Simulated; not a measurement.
# Direct or indirect: AlN (F-43m)

```cif
data_structure
_symmetry_space_group_name_H-M 'P 1'
_symmetry_Int_Tables_number 1
_cell_length_a 3.0886
_cell_length_b 3.0886
_cell_length_c 3.0886
_cell_angle_alpha 60.000
_cell_angle_beta 60.000
_cell_angle_gamma 60.000
_cell_volume 20.83
loop_
_atom_site_label
_atom_site_type_symbol
_atom_site_fract_x
_atom_site_fract_y
_atom_site_fract_z
_atom_site_occupancy
Al1 Al 0.00000 0.00000 0.00000 1
N1 N 0.25000 0.25000 0.25000 1
```

Method: PBE, independent particles, without spin-orbit coupling, line width 0.1 eV (Gaussian). The band structure gives a fundamental gap of 3.33 eV. The spectrum of vertical transitions near the edge:

| E (eV) | Im ε, E ∥ xyz |
| --- | --- |
| 2.88 | 0.00 |
| 3.00 | 0.00 |
| 3.12 | 0.00 |
| 3.24 | 0.00 |
| 3.36 | 0.00 |
| 3.48 | 0.00 |
| 3.60 | 0.00 |
| 3.72 | 0.00 |
| 3.84 | 0.00 |
| 3.96 | 0.00 |
| 4.08 | 0.01 |
| 4.20 | 0.15 |
| 4.32 | 0.39 |
| 4.44 | 0.54 |
| 4.56 | 0.66 |
| 4.68 | 0.75 |
| 4.80 | 0.83 |
| 4.92 | 0.90 |
| 5.04 | 1.08 |
| 5.16 | 1.67 |
| 5.28 | 2.25 |
| 5.40 | 2.65 |

**Question.** Is the gap direct or indirect, and about where do vertical transitions set in?

**Answer.** Indirect, by the band path, whose least direct gap is 4.19 eV. The curves fit this: they stay near zero above 3.33 eV and rise only from about 4.2 eV, though a forbidden direct transition would look alike. Lines are broadened by 0.1 eV, which spreads the edge, and phonons, which would give weak absorption from the fundamental gap up, are left out.

Measured cost of the runs behind these results (PBE, AlN, 2 atoms, k-mesh 9×9×9, cutoff 420 eV), all on 4 threads of Intel Xeon Platinum 8488C (Sapphire Rapids), shared host:

| run | dense mesh | wall time |
| --- | --- | --- |
| SCF and bands | – | 4.7 s |
| SCF and optical response | 10×10×10 | 2.1 s |

[Logs are printed without paths, hosts, clocks, repeated set-up lines and the standing remarks that a program may print on its own settings, such as how far it seeks lower states.]
